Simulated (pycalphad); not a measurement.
CALPHAD calculation (pycalphad, COST 507 light-alloy database (1999)), 1 atm. The database dates from 1999; later assessments differ in places, in temperatures and in the compounds included. Phase fractions are per mole of atoms.

**Question.** Compare equilibrium and Scheil-Gulliver solidification of Ti-14.03Mn (wt.%).

**Answer.** Both start at the liquidus, 1506 °C. In full equilibrium the last liquid goes at 1369 °C (range 137 K), and at 1357 °C the alloy holds bcc. With no diffusion in the solid (Scheil-Gulliver, steps of 4 K) the liquid lasts to an invariant point at 1182 °C (range 324 K), where the last 0.06 of it freezes; the solid then holds bcc 0.98, BETA_TIMN 0.02.

```
last step ahead of the change, T (°C)  liquid left there  liquid composition there (wt.%)  solids forming below it
-------------------------------------  -----------------  -------------------------------  -----------------------
1506                                                1.00                          14.0 Mn                      bcc
1182                                                0.06                          41.3 Mn          bcc + BETA_TIMN
```
Solids once formed stay as they are in this model, so peritectic reactions do not proceed; the changes are located to one step.
